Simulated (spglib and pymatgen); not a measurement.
A powder of V5Si3 is tetragonal.

Simulated powder pattern, Cu Kα, λ = 1.54184 Å (kinematic, ideal powder, no thermal factors, no anomalous dispersion; the 18 strongest lines at most, above 1 %, up to 2θ = 90°):

| 2θ (°) | I/Imax (%) |
|---|---|
| 38.31 | 23 |
| 38.48 | 14 |
| 39.67 | 56 |
| 40.91 | 11 |
| 43.08 | 41 |
| 43.24 | 57 |
| 44.32 | 100 |
| 47.46 | 47 |
| 56.46 | 10 |
| 70.18 | 8.6 |
| 70.40 | 9.7 |
| 71.26 | 10 |
| 72.78 | 11 |
| 73.45 | 20 |
| 82.02 | 7.5 |
| 85.48 | 14 |
| 85.58 | 8.4 |
| 88.70 | 6.8 |

Question: Index the lines and give the lattice centring and cell parameters.

Answer: Centring I, a = 9.358 Å, b = 9.358 Å, c = 4.699 Å, α = 90.00°, β = 90.00°, γ = 90.00°. Lines: 38.31° (002), 38.48° (400), 39.67° (321), 40.91° (330), 43.08° (202), 43.24° (420), 44.32° (411), 47.46° (222), 56.46° (521), 70.18° (323), 70.40° (631), 71.26° (710)+(550), 72.78° (602), 73.45° (413), 82.02° (004), 85.48° (642), 85.58° (820), 88.70° (660). The structure behind the pattern has space group I4/mcm (No. 140); the lines alone need not fix it.

Coordinates from mp-568671 of the Materials Project (computed, not measured). Worked out with spglib and pymatgen to 0.01 Å.
